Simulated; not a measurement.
Input (CCSD(T)/def2-SVPD):

Input for the program:
```yaml
crystal:
  periodic: [false, false, false]
  atoms:
    - {symbol: Si, position_ang: [-0.00000000, -0.00000000, -1.15618668]}
    - {symbol: Si, position_ang: [0.00000000, 0.00000000, 0.97977660]}
    - {symbol: H, position_ang: [0.00000000, 0.00000000, 2.46974113]}
basis:
  gaussian:
    orbitals: def2-SVPD
magnetization: {spin_polarized: true, initial_magnetization: 1}
correlation: {method: ccsd_t, electrons: outside_noble_gas}
```

Output:

```
Functional definition: HF
integrals: 0.04 GiB planned
539 factors; integrals over basis functions are off by at most 1.1e-3 eV
mean field: 0.11 GiB planned
mean field evaluation 1: about -15731.2780 eV, gradient 5.6e0 eV
mean field evaluation 2: about -15731.2783 eV, gradient 5.6e0 eV
mean field evaluation 4: about -15731.7925 eV, gradient 5.9e-1 eV
mean field evaluation 8: about -15731.8065 eV, gradient 1.7e-1 eV
mean field evaluation 16: about -15731.9613 eV, gradient 8.9e-5 eV
mean field evaluation 32: about -15731.8010 eV, gradient 3.0e-2 eV
mean field evaluation 64: about -15731.9610 eV, gradient 6.8e-2 eV
mean field evaluation 96: about -15731.8291 eV, gradient 3.7e-1 eV
mean field evaluation 128: about -15730.2231 eV, gradient 9.2e-1 eV
mean field evaluation 160: about -15730.2934 eV, gradient 1.7e-1 eV
mean field evaluation 192: about -15729.9251 eV, gradient 4.6e-1 eV
mean field evaluation 224: about -15728.4532 eV, gradient 7.1e-2 eV
mean field evaluation 256: about -15728.6819 eV, gradient 6.3e0 eV
mean field evaluation 288: about -15728.7513 eV, gradient 7.6e-2 eV
mean field evaluation 320: about -15728.8918 eV, gradient 6.1e-2 eV
mean field evaluation 352: about -15728.6300 eV, gradient 1.2e0 eV
mean field evaluation 384: about -15728.1988 eV, gradient 2.5e-4 eV
mean field evaluation 416: about -15730.2954 eV, gradient 4.8e-3 eV
mean field evaluation 448: about -15729.6067 eV, gradient 2.0e-3 eV
mean field evaluation 480: about -15728.8923 eV, gradient 1.3e-2 eV
mean field evaluation 512: about -15728.7517 eV, gradient 9.2e-4 eV
mean field evaluation 544: about -15731.8010 eV, gradient 1.1e-1 eV
mean field -15731.96125682 eV, -578.1389126818 hartree, gradient 3.0e-6 eV, S^2 1.216426; 14 other end points of the search recorded, 0 dependent functions left out
determinant -15731.96125682 eV, -578.1389126818 hartree, with singles and doubles -15737.21144819 eV, -578.3318536559 hartree
determinant -15731.84650826 eV, -578.1346957501 hartree, with singles and doubles -15737.20887203 eV, -578.3317589836 hartree
determinant -15730.29540277 eV, -578.0776936746 hartree, with singles and doubles -15735.00764111 eV, -578.2508652395 hartree
determinant -15729.94915305 eV, -578.0649692321 hartree, with singles and doubles -15735.29652701 eV, -578.2614816007 hartree
determinant -15729.60670625 eV, -578.0523845444 hartree, with singles and doubles -15735.45395848 eV, -578.2672671005 hartree
determinant -15728.89232384 eV, -578.0261314750 hartree, with singles and doubles -15733.87435101 eV, -578.2092175965 hartree
determinant -15728.75169522 eV, -578.0209634687 hartree, with singles and doubles -15733.94599783 eV, -578.2118505686 hartree
determinant -15728.67114814 eV, -578.0180034181 hartree, with singles and doubles -15734.60547999 eV, -578.2360860909 hartree
determinant -15731.96125682 eV, -578.1389126818 hartree, with singles and doubles -15737.21882819 eV, -578.3321248658 hartree
determinant -15731.84650826 eV, -578.1346957501 hartree, with singles and doubles -15737.21959820 eV, -578.3321531633 hartree
10 core orbitals not correlated
reference -15731.84650826 eV, -578.1346957501 hartree; 5, 4 occupied and 41, 42 virtual orbitals, 539 factors
second order -4.21541315 eV of doubles, -0.00000000 eV of singles
coupled cluster: 0.12 GiB planned
cycle   1  -5.37309109 eV  change   -1.1e-6 eV  update   2.8e-6
coupled cluster: 0.12 GiB planned
perturbative correction -0.31833784 eV, -0.0116986999 hartree
Total energy: -15737.53793719 eV, -578.3438519054 hartree
```

It need not be the lowest isomer of its formula.

The determinant is spin-contaminated: <S^2> is 1.08 against 0.75 for a pure state.
